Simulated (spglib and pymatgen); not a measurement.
Space group P-1 (No. 2); a = 7.4539 Å, b = 7.4564 Å, c = 13.0182 Å, α = 79.07°, β = 84.54°, γ = 60.12°

```
atom  site  symmetry       x       y       z
----  ----  --------  ------  ------  ------
Lu      2i         1  0.1683  0.4373  0.1926
Lu      2i         1  0.4990  0.7672  0.1926
Al      2i         1  0.8336  0.4826  0.0558
Al      2i         1  0.8325  0.0209  0.4384
Al      2i         1  0.1666  0.3533  0.4408
Al      2i         1  0.1655  0.6164  0.6726
Al      2i         1  0.5064  0.0568  0.3272
Al      2i         1  0.1601  0.7308  0.3286
Al      2i         1  0.4990  0.1477  0.0558
Al      2i         1  0.1681  0.8162  0.0476
Al      2i         1  0.4995  0.3139  0.5590
Al      2i         1  0.1640  0.1026  0.8172
Al      2i         1  0.6303  0.3084  0.1841
Al      2i         1  0.0425  0.1031  0.1834
Pt      2i         1  0.4908  0.3893  0.3602
Pt      2i         1  0.1718  0.1718  0.0002
Pt      2i         1  0.1668  0.2959  0.6397
Pt      2i         1  0.1756  0.0462  0.3619
Pt      1e        -1  0.5000  0.5000  0.0000
```

Question: Decompose the zone-centre vibrations into irreducible representations and say which are IR or Raman active.

Answer: Point group -1, 37 atoms in the primitive cell, 111 modes. Γ = 54Ag + 57Au. Acoustic: 3Au. IR active: 54Au. Raman active: 54Ag. Silent: none. (Labels as in phonopy's character tables, standard setting.)

The structure is the DFT-relaxed one (GGA, GGA+U or r2SCAN) of Materials Project entry mp-1210587. By spglib and pymatgen, symprec 0.01 Å.
